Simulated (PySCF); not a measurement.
Gas-phase reaction: 2 BH2 + F2 = 2 BH2F

Energies from PySCF, thermal terms from the rigid-rotor harmonic-oscillator model, ideal gas at 1 bar. † marks an energy on the PBE0/def2-TZVP geometry and frequencies. MP2 and CCSD(T) freeze the core. Open shells (unrestricted): BH2 (multiplicity 2); the rest are closed-shell singlets. BH2F: computed as isolated molecules; such fragments, hydroxides, amides, oligomers or adducts are transient or little studied in the gas. MP2 isn't extrapolated to the basis-set limit. CCSD(T) isn't extrapolated to the basis-set limit.

| level | ΔH°(298 K), kJ |
|---|---|
| BLYP/def2-TZVP† | … |
| CCSD(T)/def2-TZVPP† | -1253 |
| HF/def2-TZVP† | … |
| M06-2X/def2-TZVP† | -1280 |
| MP2/def2-SVP† | … |
| PBE/def2-TZVP† | … |
| PBE0/def2-SVP† | -1262 |
| ωB97M-V/def2-TZVP† | -1273 |

Problem. Fill in the missing entries.

Solution. 
- BLYP/def2-TZVP†, ΔH°(298 K), kJ: -1215
- HF/def2-TZVP†, ΔH°(298 K), kJ: -1205
- MP2/def2-SVP†, ΔH°(298 K), kJ: -1290
- PBE/def2-TZVP†, ΔH°(298 K), kJ: -1220
